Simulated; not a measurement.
H4Si2, charge -1, doublet, at the geometry of the source list (a state made from the parent by changing its charge; the spin is typed, not shown lowest) (a gas-phase anion, which may not be bound at this level); HF/6-311G**.

Here is a job for the program.
Input for the program:
```yaml
crystal:
  periodic: [false, false, false]
  atoms:
    - {symbol: Si, position_ang: [-1.08440000, -0.03840000, -0.00870000]}
    - {symbol: Si, position_ang: [1.08440000, 0.03840000, 0.00870000]}
    - {symbol: H, position_ang: [-1.95470000, 1.12440000, -0.08410000]}
    - {symbol: H, position_ang: [-1.87120000, -1.26040000, 0.04670000]}
    - {symbol: H, position_ang: [1.95470000, -1.12440000, 0.08400000]}
    - {symbol: H, position_ang: [1.87120000, 1.26040000, -0.04670000]}
basis:
  gaussian:
    orbitals: 6-311G__.json
hamiltonian:
  xc: hf
total_charge: -1
magnetization: {spin_polarized: true, initial_magnetization: 1}
scf: {lower_state_search: light}
```
The basis file holds 6-311G** in the JSON format of the Basis Set Exchange.

The log (banner, timings and long lists left out):

```
Functional definition: HF
750 factors; their error is unknown
mean field evaluation 1: about -15783.9196 eV, gradient 9.9e0 eV
mean field evaluation 2: about -15785.0081 eV, gradient 3.1e0 eV
mean field evaluation 4: about -15785.1225 eV, gradient 3.0e-1 eV
mean field evaluation 8: about -15785.1245 eV, gradient 5.8e-2 eV
mean field -15785.28089956 eV, -580.0983734113 hartree, gradient 7.5e-6 eV, S^2 0.765087; 0 other end points of the search recorded, 0 dependent functions left out
reference -15785.28089956 eV, -580.0983734113 hartree; 17, 16 occupied and 61, 62 virtual orbitals, 750 factors
Total energy: -15785.28089956 eV, -580.0983734113 hartree
```
